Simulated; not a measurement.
C3H9BFNS (SMILES CSB(F)N(C)C), singlet, geometry from GFN2-xTB; CASSCF(4,5)/STO-3G run with an electronic-structure code.

The program was given this input:
Input for the program:
```yaml
crystal:
  periodic: [false, false, false]
  atoms:
    - {symbol: B, position_ang: [-0.36524586, -0.03381628, 0.61693179]}
    - {symbol: F, position_ang: [-0.75008518, -0.17103319, 1.89276264]}
    - {symbol: N, position_ang: [0.59372087, 0.93281128, 0.32979787]}
    - {symbol: C, position_ang: [1.31223705, 1.63007223, 1.38077675]}
    - {symbol: C, position_ang: [0.95061752, 1.41477242, -0.98729193]}
    - {symbol: H, position_ang: [2.38906779, 1.49946038, 1.24343881]}
    - {symbol: H, position_ang: [1.08278174, 2.69849315, 1.35156565]}
    - {symbol: H, position_ang: [1.02570775, 1.23298862, 2.35000119]}
    - {symbol: H, position_ang: [0.91397579, 2.50713339, -0.99362802]}
    - {symbol: H, position_ang: [1.96410600, 1.10430681, -1.25997741]}
    - {symbol: H, position_ang: [0.24698906, 1.04455885, -1.72662305]}
    - {symbol: S, position_ang: [-1.18299145, -1.14925769, -0.58280009]}
    - {symbol: C, position_ang: [0.15693034, -1.60731434, -1.75088302]}
    - {symbol: H, position_ang: [0.05239514, -1.05190815, -2.67776260]}
    - {symbol: H, position_ang: [0.03162307, -2.66696719, -1.94873477]}
    - {symbol: H, position_ang: [1.12345715, -1.42642334, -1.29719696]}
basis:
  gaussian:
    orbitals: STO-3G
hamiltonian:
  xc: hf
magnetization: {spin_polarized: false}
correlation: {active_space: {window: {electrons: 4, orbitals: 5}}}
```

Q: Predict the main parts of the log of this run.

A: 
```
Functional definition: HF
654 factors; integrals over basis functions are off by at most 4.1e-5 eV
mean field evaluation 1: about -18688.8416 eV, gradient 2.7e1 eV
mean field evaluation 2: about -18689.1918 eV, gradient 2.7e1 eV
mean field evaluation 4: about -18692.0760 eV, gradient 1.7e0 eV
mean field evaluation 8: about -18692.0872 eV, gradient 4.0e-4 eV
mean field -18692.08720201 eV, -686.9215347221 hartree, gradient 2.0e-6 eV, S^2 0.000000; 0 other end points of the search recorded, 0 dependent functions left out
reference -18692.08720201 eV, -686.9215347221 hartree; 32, 32 occupied and 16, 16 virtual orbitals, 654 factors
state -18693.13169262 eV, -686.9599190442 hartree
2 active orbitals were swapped for others, from the solution at -18692.98114013 eV, -686.9543863421 hartree to that at -18693.13169262 eV, -686.9599190442 hartree; typed "places" are swapped only where nearly empty or full, and so, without "given_window_search", are "orbital_numbers", "shells" and a window whose orbitals a file names under [Active]
the orbitals are reached from a further start. From the first start the search ends at -18692.86668032 eV, -686.9501800215 hartree
Total energy: -18693.13169262 eV, -686.9599190442 hartree
```
